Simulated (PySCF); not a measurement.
Gas-phase reaction: BH3 + 2 NH = HBNH + NH3

Energies from PySCF (xtb for GFN2), thermal terms from the rigid-rotor harmonic-oscillator model, ideal gas at 1 bar. † marks an energy on the PBE0/def2-TZVP geometry and frequencies; other levels use their own. MP2 and CCSD(T) freeze the core. 6-31G* has spherical d functions here. Open shells (unrestricted): NH (multiplicity 3); the rest are closed-shell singlets. GFN2 has no spin-polarisation term. B3LYP is the form with VWN-RPA correlation. HBNH: computed as isolated molecules; such fragments, hydroxides, amides, oligomers or adducts are transient or little studied in the gas. MP2 isn't extrapolated to the basis-set limit. CCSD(T) isn't extrapolated to the basis-set limit.

| level | ΔH°(298 K), kJ |
|---|---|
| B3LYP/6-31G* | -743 |
| CCSD(T)/def2-SVP† | ___ |
| GFN2-xTB | -1155 |
| MP2/def2-SVP† | ___ |
| r2SCAN/def2-TZVP† | -781 |

What belongs in the gaps?


- CCSD(T)/def2-SVP†, ΔH°(298 K), kJ: -749
- MP2/def2-SVP†, ΔH°(298 K), kJ: -804
